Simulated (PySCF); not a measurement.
Gas-phase reaction: 2 GeH2 + GeH4 ⇌ Ge3H8

Energies from PySCF, thermal terms from the rigid-rotor harmonic-oscillator model, ideal gas at 1 bar. † marks an energy on the PBE0/def2-TZVP geometry and frequencies. MP2 freezes the core. All species are closed-shell singlets. B3LYP is the form with VWN-RPA correlation. Ge: all electrons, no relativistic terms. GeH2: computed as isolated molecules; such fragments, hydroxides, amides, oligomers or adducts are transient or little studied in the gas. MP2 isn't extrapolated to the basis-set limit; its ΔH°(298 K) is -399.2 kJ in def2-SVP and -425.1 kJ in def2-TZVPP. The harmonic model lacks anharmonicity and excited electronic states, which grow with temperature; levels with a mode under 35 cm⁻¹ are left out. Internal rotation in Ge3H8 is treated as a harmonic vibration of one conformer, which makes the entropy rough.

```json
[
 {"level": "B3LYP/def2-TZVP†", "ΔE electronic, kJ": "-354", "ΔH°(298 K), kJ": "-333", "ΔS°(298 K), J/K": "-271", "ΔG°(1000 K), kJ": "-72"},
 {"level": "M06-2X/def2-TZVP†", "ΔE electronic, kJ": "-387", "ΔH°(298 K), kJ": "-365", "ΔS°(298 K), J/K": "-271", "ΔG°(1000 K), kJ": "-104"},
 {"level": "MP2/def2-SVP†", "ΔE electronic, kJ": "-421", "ΔH°(298 K), kJ": "-399", "ΔS°(298 K), J/K": "-271", "ΔG°(1000 K), kJ": "-138"},
 {"level": "PBE0/def2-SVP†", "ΔE electronic, kJ": "-419", "ΔH°(298 K), kJ": "-397", "ΔS°(298 K), J/K": "-271", "ΔG°(1000 K), kJ": "-136"},
 {"level": "ωB97X-V/def2-TZVP†", "ΔE electronic, kJ": "-413", "ΔH°(298 K), kJ": "-391", "ΔS°(298 K), J/K": "-271", "ΔG°(1000 K), kJ": "-130"}
]
```
ΔH° is lowest at MP2/def2-SVP† and highest at B3LYP/def2-TZVP†. No reference value is set beside these.
